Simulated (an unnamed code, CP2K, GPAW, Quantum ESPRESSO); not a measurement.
# Code comparison for LaSiNi4 (P1, 6 atoms in the cell)

Self-consistent single point.

```xyz
6
Lattice="2.6069 -4.1170 0.0000 2.6069 4.1170 0.0000 0.0000 0.0000 3.9495" Properties=species:S:1:pos:R:3 pbc="T T T"
La     0.0468     0.0245     0.0357
Si     2.6190     0.1069     1.9497
Ni     2.6011     1.2721    -0.0041
Ni     2.5912    -1.3033    -0.0550
Ni     1.3121    -2.0720     1.9108
Ni     1.2573     1.9716     2.0872
```

All programs got the same cell, k-point mesh and kind of occupations (in the unnamed code's words: kpoints.mp_grid.grid = 4 4 5; scf.occupations.method = fermi_dirac; scf.occupations.width = 0.1 eV); potentials, basis and cutoffs are each program's usual ones.

```tsv
code	model	pressure (GPa)	largest force (eV/Å)	cutoff
GPAW	LDA (Perdew-Wang 92), GPAW PAW datasets LDA (gpaw-data 1.0.1)	-4.66	1.210	850 eV
CP2K	LDA (Pade form), GPW, DZVP-MOLOPT-SR-GTH basis, GTH-PADE potentials (GTH_POTENTIALS)	-5.54	1.162	grid 600 Ry
unnamed code	LDA (PW92), PAW files made with PBE	-5.70	1.161	420 eV
Quantum ESPRESSO	LDA (PZ), GBRV 1.5 ultrasoft (LDA) pseudopotentials	-5.48	1.171	50 Ry
```

Size of the force on each atom (eV/Å): Sizes of forces hide their directions.

```csv
code,La1,Si2,Ni3,Ni4,Ni5,Ni6
GPAW,0.598,1.074,0.446,0.572,0.506,1.210
CP2K,0.629,1.057,0.436,0.541,0.498,1.162
unnamed code,0.558,1.025,0.405,0.556,0.486,1.161
Quantum ESPRESSO,0.570,1.038,0.414,0.560,0.490,1.171
```

The spread over the programs that give each value: pressure within 1.04 GPa; largest force within 0.049 eV/Å.

The starting cell comes from a database of computed structures (which also holds hypothetical and non-ambient phases and stackings), without a prior relaxation at this level. Its atoms were displaced at random from the sites of space group no. 65. On the unnamed code's run: Spin polarisation is off. In the base run, with a pressure of about -6 GPa the cell is away from its equilibrium volume at this level. In the base run, forces exceed 1 eV/Å.

Why do the programs differ, and what cannot be compared?

Differences of this kind can come from the potentials, where these differ, and from what each basis and cutoff leave unconverged. The valence holds different numbers of electrons (GPAW 79, CP2K 87, the unnamed code 87, Quantum ESPRESSO 87). The zero of total energies and Fermi levels follows the potentials and each program's conventions, so they are not compared here. CP2K uses small atom-centred bases, whose incompleteness enters pressures, forces and empty levels differently from a plane-wave cutoff. The unnamed code's pressure is given at a fixed set of plane waves, as the other plane-wave codes print theirs; with its correction for the finite basis it is -5.66 GPa. The same LDA comes in different parametrisations, which differ slightly.

Left out of this page: ABINIT and FLEUR (stopped by limits of time or memory).

Keys are those of the unnamed code.
